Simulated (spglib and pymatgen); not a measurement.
The cell below is in an arbitrary setting: basis, origin, orientation and order of atoms are not standard.

```xyz
8
Lattice="2.3530 -7.0591 5.1132 4.7061 0.0000 0.0000 2.3530 2.3530 5.1132" Properties=species:S:1:pos:R:3 pbc="T T T"
Au     5.4649    -4.7875     3.8395
Au     5.4649    -0.0814     3.8395
Pm     5.4649    -2.4344     6.3961
Pm     5.4649    -4.7875     8.9527
Pm     3.1119    -0.0814     1.2829
Pm     3.1119    -4.7875     6.3961
Pm     3.1119    -2.4344     3.8395
Pm     3.1119    -0.0814     6.3961
```

Question: Determine the space group and list the independent atoms.

Answer: Tetragonal, point group 4/mmm, Pearson symbol tI8; the primitive cell holds 4 atoms. Sites, in one of the equivalent choices of origin:

Space group I4/mmm (No. 139); a = b = 4.706 Å, c = 10.226 Å, α = β = γ = 90.00°

```csv
atom,site,symmetry,x,y,z
Pm,4d,-4m2,0.0000,0.5000,0.2500
Pm,2b,4/mmm,0.0000,0.0000,0.5000
Au,2a,4/mmm,0.0000,0.0000,0.0000
```

Structure: Materials Project mp-1186494, relaxed with DFT. By spglib and pymatgen, symprec 0.01 Å.
